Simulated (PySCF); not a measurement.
Gas-phase reaction: 2 SnHCl + 2 HCl = SnCl4 + SnH4

Method: PySCF energies (xtb for GFN2) plus ideal-gas RRHO corrections (1 bar). † marks an energy on the PBE0/def2-TZVP geometry and frequencies; other levels use their own. MP2 freezes the core. All species are closed-shell singlets. Sn: scalar-relativistic def2 core potential, no spin-orbit coupling. SnHCl: computed as isolated molecules; such fragments, hydroxides, amides, oligomers or adducts are transient or little studied in the gas. MP2 isn't extrapolated to the basis-set limit; its ΔH°(298 K) is -237.0 kJ in def2-SVP and -208.9 kJ in def2-TZVPP. The harmonic model lacks anharmonicity and excited electronic states, which grow with temperature; levels with a mode under 35 cm⁻¹ are left out. Soft modes under 120 cm⁻¹ make the harmonic entropy rough for SnCl4.

ΔH° and ΔS° at 298 K: GFN2-xTB 44 kJ, -315 J/K; M06-2X/def2-TZVP† -217 kJ, -325 J/K; MP2/def2-SVP† -237 kJ, -325 J/K; PBE0/def2-TZVP -196 kJ, -325 J/K; r2SCAN/def2-TZVP† -213 kJ, -325 J/K; LDA/def2-TZVP† -236 kJ, -325 J/K.

### Question
With the heat capacities included, give log10 K (1 bar) at 1000, 1200, 1400, 2000, 2500 K from GFN2-xTB, M06-2X/def2-TZVP†, MP2/def2-SVP†, PBE0/def2-TZVP, r2SCAN/def2-TZVP†, LDA/def2-TZVP†.

### Answer
```json
[
 {"T (K)": "1000", "GFN2-xTB": "-18.5", "M06-2X/def2-TZVP†": "-5.3", "MP2/def2-SVP†": "-4.3", "PBE0/def2-TZVP": "-6.4", "r2SCAN/def2-TZVP†": "-5.5", "LDA/def2-TZVP†": "-4.3"},
 {"T (K)": "1200", "GFN2-xTB": "-18.0", "M06-2X/def2-TZVP†": "-7.0", "MP2/def2-SVP†": "-6.2", "PBE0/def2-TZVP": "-8.0", "r2SCAN/def2-TZVP†": "-7.2", "LDA/def2-TZVP†": "-6.2"},
 {"T (K)": "1400", "GFN2-xTB": "-17.6", "M06-2X/def2-TZVP†": "-8.3", "MP2/def2-SVP†": "-7.5", "PBE0/def2-TZVP": "-9.1", "r2SCAN/def2-TZVP†": "-8.4", "LDA/def2-TZVP†": "-7.6"},
 {"T (K)": "2000", "GFN2-xTB": "-16.9", "M06-2X/def2-TZVP†": "-10.4", "MP2/def2-SVP†": "-9.9", "PBE0/def2-TZVP": "-10.9", "r2SCAN/def2-TZVP†": "-10.5", "LDA/def2-TZVP†": "-9.9"},
 {"T (K)": "2500", "GFN2-xTB": "-16.4", "M06-2X/def2-TZVP†": "-11.3", "MP2/def2-SVP†": "-10.9", "PBE0/def2-TZVP": "-11.7", "r2SCAN/def2-TZVP†": "-11.4", "LDA/def2-TZVP†": "-10.9"}
]
```
